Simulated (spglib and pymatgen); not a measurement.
A powder of CoSn2 is tetragonal.

Simulated powder pattern, Cu Kα, λ = 1.54184 Å (kinematic, ideal powder, no thermal factors, no anomalous dispersion; the 18 strongest lines at most, above 1 %, up to 2θ = 90°):

```csv
2θ (°),I/Imax (%)
28.31,4.6
32.86,15
35.86,100
38.73,19
40.47,8.2
43.92,29
45.50,26
60.63,21
62.50,4.8
63.15,19
66.30,3.5
68.81,7.1
68.91,4.9
72.44,17
82.44,8.7
84.68,8.2
86.42,3.3
86.52,7.6
```

Q: Assign Miller indices and find the cell.

A: Centring I, a = 6.304 Å, b = 6.304 Å, c = 5.451 Å, α = 90.00°, β = 90.00°, γ = 90.00°. Lines: 28.31° (200), 32.86° (002), 35.86° (211), 38.73° (112), 40.47° (220), 43.92° (202), 45.50° (310), 60.63° (213), 62.50° (330), 63.15° (411), 66.30° (420), 68.81° (402), 68.91° (004), 72.44° (332), 82.44° (413), 84.68° (521), 86.42° (512), 86.52° (314). The structure behind the pattern has space group I4/mcm (No. 140); the lines alone need not fix it.

The structure is the DFT-relaxed one (GGA, GGA+U or r2SCAN) of Materials Project entry mp-20155. (spglib and pymatgen; tolerance 0.01 Å.)
